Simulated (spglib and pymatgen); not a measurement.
Simulated powder pattern, Fe Kα, λ = 1.93735 Å (kinematic, ideal powder, no thermal factors, no anomalous dispersion; the 14 strongest lines at most, above 1 %, up to 2θ = 90°):

```tsv
2θ (°)	I/Imax (%)
22.67	21
26.23	100
37.44	23
44.21	7.0
53.99	27
59.29	1.8
60.99	36
67.54	8.8
72.26	4.3
79.87	16
84.34	4.1
85.82	17
```

Q: To which candidate does the pattern belong?
A. Na3ZrF7, Cm (No. 8), a = 7.6176 Å, b = 7.5625 Å, c = 6.2576 Å, α = γ = 90.00°, β = 124.55°
B. CaZrF6, Fm-3m (No. 225), a = b = c = 8.5367 Å, α = β = γ = 90.00°
C. Zr3InF15, R-3c, hexagonal axes (No. 167), a = b = 12.1260 Å, c = 11.1294 Å, α = β = 90.00°, γ = 120.00°
D. CaTlF3, Cm (No. 8), a = 6.3814 Å, b = 6.3773 Å, c = 4.5086 Å, α = γ = 90.00°, β = 90.10°

A: B, CaZrF6, Fm-3m (No. 225), a = b = c = 8.5367 Å, α = β = γ = 90.00°

Other candidates: Na3ZrF7, DFT-relaxed, Materials Project mp-36225; CaTlF3, DFT-relaxed, Materials Project mp-1097061; Zr3InF15, DFT-relaxed, Materials Project mp-34291.

Structure: Materials Project mp-1025456, relaxed with DFT. (spglib and pymatgen; tolerance 0.01 Å.)
